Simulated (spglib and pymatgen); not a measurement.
Space group P2₁/m (No. 11); a = 6.3806 Å, b = 6.9460 Å, c = 11.9993 Å, α = 90.00°, β = 95.87°, γ = 90.00°

```json
[
 {"atom": "Ba", "site": "2e", "symmetry": "m", "x": "0.2866", "y": "0.2500", "z": "0.9551"},
 {"atom": "Ba", "site": "2e", "symmetry": "m", "x": "0.0672", "y": "0.2500", "z": "0.3524"},
 {"atom": "P", "site": "2e", "symmetry": "m", "x": "0.4940", "y": "0.2500", "z": "0.5528"},
 {"atom": "P", "site": "2e", "symmetry": "m", "x": "0.1696", "y": "0.7500", "z": "0.2237"},
 {"atom": "P", "site": "2e", "symmetry": "m", "x": "0.1709", "y": "0.7500", "z": "0.4056"},
 {"atom": "P", "site": "4f", "symmetry": "1", "x": "0.3734", "y": "0.5078", "z": "0.1973"},
 {"atom": "P", "site": "4f", "symmetry": "1", "x": "0.3617", "y": "0.0823", "z": "0.6875"},
 {"atom": "Br", "site": "2e", "symmetry": "m", "x": "0.8460", "y": "0.2500", "z": "0.0858"}
]
```

Task: List all atoms of the conventional cell.

Result: 20 atoms, in fractional coordinates:

```json
[
 {"atom": "Ba", "x": "0.2866", "y": "0.2500", "z": "0.9551"},
 {"atom": "Ba", "x": "0.7134", "y": "0.7500", "z": "0.0449"},
 {"atom": "Ba", "x": "0.0672", "y": "0.2500", "z": "0.3524"},
 {"atom": "Ba", "x": "0.9328", "y": "0.7500", "z": "0.6476"},
 {"atom": "P", "x": "0.4940", "y": "0.2500", "z": "0.5528"},
 {"atom": "P", "x": "0.5060", "y": "0.7500", "z": "0.4472"},
 {"atom": "P", "x": "0.1696", "y": "0.7500", "z": "0.2237"},
 {"atom": "P", "x": "0.8304", "y": "0.2500", "z": "0.7763"},
 {"atom": "P", "x": "0.1709", "y": "0.7500", "z": "0.4056"},
 {"atom": "P", "x": "0.8291", "y": "0.2500", "z": "0.5944"},
 {"atom": "P", "x": "0.3734", "y": "0.5078", "z": "0.1973"},
 {"atom": "P", "x": "0.3734", "y": "0.9922", "z": "0.1973"},
 {"atom": "P", "x": "0.6266", "y": "0.0078", "z": "0.8027"},
 {"atom": "P", "x": "0.6266", "y": "0.4922", "z": "0.8027"},
 {"atom": "P", "x": "0.3617", "y": "0.0823", "z": "0.6875"},
 {"atom": "P", "x": "0.3617", "y": "0.4177", "z": "0.6875"},
 {"atom": "P", "x": "0.6383", "y": "0.5823", "z": "0.3125"},
 {"atom": "P", "x": "0.6383", "y": "0.9177", "z": "0.3125"},
 {"atom": "Br", "x": "0.1540", "y": "0.7500", "z": "0.9142"},
 {"atom": "Br", "x": "0.8460", "y": "0.2500", "z": "0.0858"}
]
```

Structure: Materials Project mp-1105535, relaxed with DFT. Analysis: spglib and pymatgen, 0.01 Å.
